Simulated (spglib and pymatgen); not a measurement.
Total pair distribution g(r) of the ideal crystal, all pairs weighted alike, broadened by a Gaussian of σ = 0.08 Å:

```tsv
r (Å)	g(r)
2.1	0.00
2.2	0.08
2.3	0.36
2.4	0.34
2.5	0.07
2.6	0.02
2.7	0.28
2.8	1.16
2.9	1.87
3.0	2.29
3.1	1.41
3.2	1.28
3.3	1.85
3.4	2.27
3.5	3.13
3.6	2.62
3.7	1.83
3.8	1.68
3.9	0.87
4.0	0.39
4.1	0.53
4.2	0.51
4.3	0.19
4.4	0.23
4.5	0.16
4.6	0.08
4.7	0.21
4.8	0.77
4.9	1.48
5.0	1.17
5.1	0.75
5.2	0.53
5.3	0.60
5.4	0.92
5.5	0.97
5.6	1.11
5.7	0.88
5.8	1.02
5.9	1.32
6.0	1.58
```

Task: Pick the candidate that matches the pair distribution.
(A) PrMgNi4, F-43m (No. 216), a = b = c = 7.0487 Å, α = β = γ = 90.00°
(B) PrMgPt, P-62m (No. 189), a = b = 7.5851 Å, c = 4.1418 Å, α = β = 90.00°, γ = 120.00°
(C) Pr4Mg3Co2, P2/m (No. 10), a = 7.8719 Å, b = 3.7542 Å, c = 8.5727 Å, α = γ = 90.00°, β = 109.39°
(D) PrCoGe3, I4mm (No. 107), a = b = 4.3083 Å, c = 9.8414 Å, α = β = γ = 90.00°

Result: C, Pr4Mg3Co2, P2/m (No. 10), a = 7.8719 Å, b = 3.7542 Å, c = 8.5727 Å, α = γ = 90.00°, β = 109.39°

Other candidates: PrMgPt, DFT-relaxed, Materials Project mp-16644; PrCoGe3, DFT-relaxed, Materials Project mp-13125; PrMgNi4, DFT-relaxed, Materials Project mp-13436.

Structure: Materials Project mp-1207236, relaxed with DFT. (spglib and pymatgen; tolerance 0.01 Å.)
